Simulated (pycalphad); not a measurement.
Source of the numbers: pycalphad with the COST 507 light-alloy database (1999); pressure 1 atm. No gas phase is included, though pure Zn would boil below 1450 K. The database dates from 1999; later assessments differ in places, in temperatures and in the compounds included. Kinetics are ignored, which matters at the lower temperatures.

Molar enthalpy of Cu-0.864Zn (wt.%) in equilibrium (SER reference):

| T (K) | H (kJ/mol) | phases |
|---|---|---|
| 1450 | 45.18 | liquid |
| 1390 | 43.30 | liquid |
| 1370 | 42.67 | liquid |
| 1350 | 28.85 | fcc |
| 1330 | 28.25 | fcc |
| 1270 | 26.47 | fcc |
| 1210 | 24.71 | fcc |
| 1150 | 22.95 | fcc |
| 1090 | 21.21 | fcc |
| 1030 | 19.48 | fcc |
| 970 | 17.77 | fcc |
| 910 | 16.07 | fcc |
| 850 | 14.38 | fcc |
| 790 | 12.71 | fcc |
| 730 | 11.06 | fcc |
| 670 | 9.43 | fcc |
| 610 | 7.81 | fcc |
| 550 | 6.21 | fcc |
| 490 | 4.63 | fcc |
| 430 | 3.08 | fcc |
| 370 | 1.55 | fcc |

Cooling from 1370 K to 1350 K, across the freezing range, releases 13.8 kJ/mol, or 218 J/g. The slope is 31 J/(mol K) in the liquid and 30 J/(mol K) just below the solidus, where it includes any heat of precipitation. Liquidus 1355 K, solidus 1354 K. Changes were sought between steps of 20 K, so a narrower field can be missed.
